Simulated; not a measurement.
Some atoms of an NVE trajectory of composition Li3Si, cell Li48Si16, held well above this temperature first, held near 10 GPa [in the run: it was liquid; mean temperature 1254 K (target 1250 K); density 1.54 g/cm³, volume -22 % from the start cell's; mean pressure 10.6 GPa against a target of 10]; time step 1.5 fs, velocity Verlet. The numbers are results of PBE (plane waves, PAW), not measurements. On the run's last frame a denser k-mesh moved the forces by 0.045 eV/Å rms, the static pressure by 0.00 GPa and the free energy by 1 meV/atom, which is about how far such values are converged.

```
atom  mass (u)                  x y z (Å)                       v (Å/fs)                F (eV/Å)
----  --------  -------------------------  -----------------------------  ----------------------
Li28     6.940  12.91038 -3.12967 3.64229    0.008482 -0.008104 0.003669  -0.4540 -1.7040 1.1478
Li33     6.940   14.13233 3.42054 5.97276   -0.018872 -0.006075 0.005879   0.5348 0.1868 -0.9801
Li35     6.940   -0.35058 4.41525 9.96405    -0.005864 0.005580 0.007553   0.7210 -0.4004 0.7099
Li37     6.940  4.03914 -2.94214 -0.65572  -0.018688 -0.006286 -0.021921    0.0056 0.4055 0.0182
Li39     6.940    2.69847 3.65904 6.55599     0.007551 0.024714 0.015986  -0.3211 0.3957 -0.5437
Li40     6.940    5.22350 8.42986 7.16627    -0.000661 0.009105 0.000185    0.0456 0.5170 0.0438
Li42     6.940  -3.11091 -3.13146 6.39598    -0.004056 0.020503 0.006621  -0.5840 -0.0795 0.3833
Si60    28.085    7.12470 3.35442 4.92709    -0.002075 0.000041 0.006447  -2.9202 -1.0538 0.9661
```

Q: Give their positions one step later.

A: x' = x + vΔt + FΔt²/(2m), with 1 eV/(Å·u) = 0.0096485 Å/fs².
```
atom               x' y' z' (Å)
----  -------------------------
Li28  12.92240 -3.14450 3.64959
Li33   14.10486 3.41172 5.98005
Li35   -0.35825 4.42300 9.97649
Li37  4.01111 -2.95093 -0.68857
Li39    2.70929 3.69673 6.57912
Li40    5.22258 8.44432 7.16662
Li42  -3.11791 -3.10083 6.40651
Si60    7.12046 3.35407 4.93714
```
